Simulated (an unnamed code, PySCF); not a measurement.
Reaction (SMILES): C[Si](F)(F)F [trifluoro(methyl)silane] + 3 [SiH4] (SiH4) -> C[SiH3] + 3 F[SiH3]
Each molecule is optimised on its own at B3LYP-D3(BJ)/def2-TZVP (unnamed code). Frequencies are from the unnamed code or PySCF.

Wanted: bond separation energy (enthalpy at 298 K, with B3LYP-D3(BJ) rigid-rotor harmonic-oscillator terms), in kJ/mol. Correlated levels leave the core frozen unless marked. Spin-orbit coupling is left out. No relativistic terms. CBS marks a two-point X^-3 extrapolation of the correlation energy; Hartree-Fock from the larger set. The bracket is a focal-point correction in the basis named.

| level | program | bond separation energy (kJ/mol) |
|---|---|---|
| r2SCAN-D3(BJ)/def2-TZVPD | unnamed code + dftd3 | 92.6 |
| B3LYP/def2-TZVPD | unnamed code | 79.0 |
| PBE0/def2-SVP | unnamed code | 95.6 |
| PBE0-D3(BJ)/def2-TZVP | unnamed code + dftd3 | ? |
| BHLYP/def2-TZVPD | unnamed code | 80.1 |
| LC-wPBE-D4/def2-TZVPD | unnamed code + dftd4 | 87.5 |
| B2GP-PLYP/def2-TZVPD | unnamed code | ? |
| SCS-MP2/6-31G* | unnamed code | 100.3 |
| SCS-MP2/cc-pVTZ | unnamed code | 79.2 |
| CCSD/aug-cc-pV(D+d)Z | unnamed code | ? |
| CCSD/cc-pV(T+d)Z | unnamed code | ? |
| RI-MP2/CBS(cc-pV(T+d)Z,cc-pV(Q+d)Z)+[CCSD(T)-MP2]/cc-pV(T+d)Z | unnamed code | 83.6 |

Problem. Complete the blanks.

Solution. 
- PBE0-D3(BJ)/def2-TZVP, bond separation energy (kJ/mol): 89.1
- B2GP-PLYP/def2-TZVPD, bond separation energy (kJ/mol): 80.4
- CCSD/aug-cc-pV(D+d)Z, bond separation energy (kJ/mol): 80.3
- CCSD/cc-pV(T+d)Z, bond separation energy (kJ/mol): 89.2
